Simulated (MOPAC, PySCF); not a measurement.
[W(Cl)2(CH3)4], neutral singlet in the gas phase. 

Z-matrix (Å, degrees):
```
W
C 1 2.1610
H 2 1.1051 1 111.60
H 2 1.1085 3 108.62 1 -121.97
H 2 1.1107 3 109.18 4 -118.20
C 1 2.1610 2 124.78 3 115.18
H 6 1.1051 1 111.60 2 115.18
H 6 1.1085 7 108.62 1 -121.96
H 6 1.1107 7 109.18 8 -118.20
C 1 2.1635 2 81.57 3 48.72
H 10 1.1053 1 111.50 2 -44.23
H 10 1.1078 11 109.66 3 -93.77
H 10 1.1111 11 107.96 12 -118.31
C 1 2.1635 2 76.06 3 -175.68
H 14 1.1053 1 111.50 2 -173.35
H 14 1.1078 15 109.66 7 -93.78
H 14 1.1111 15 107.96 16 -118.31
Cl 1 2.3581 2 85.13 3 -36.04
Cl 1 2.3581 2 139.97 3 -113.06
```
Charge 0, multiplicity 1.

All levels are single points at this geometry (PBE-D3(BJ)/def2-SVP); Pople sets use spherical d functions. Orbital energies aren't observables, and empty levels follow the basis.

PBE/6-31G* (LANL2DZ on W) in PySCF gives HOMO (eV) = -6.61.

### Question
Estimate the HOMO (eV) from each of these levels: TPSSh-D3(BJ)/def2-TZVP in PySCF; B3LYP/LANL2DZ in PySCF; BP86/6-31G* (LANL2DZ on W) in PySCF; SVWN5/6-31G* (LANL2DZ on W) in PySCF; PM6 in MOPAC.

### Answer

```json
[
 {"level": "TPSSh-D3(BJ)/def2-TZVP in PySCF", "HOMO (eV)": "-7.21"},
 {"level": "B3LYP/LANL2DZ in PySCF", "HOMO (eV)": "-7.73"},
 {"level": "BP86/6-31G* (LANL2DZ on W) in PySCF", "HOMO (eV)": "-6.70"},
 {"level": "SVWN5/6-31G* (LANL2DZ on W) in PySCF", "HOMO (eV)": "-6.69"},
 {"level": "PM6 in MOPAC", "HOMO (eV)": "-8.53"}
]
```
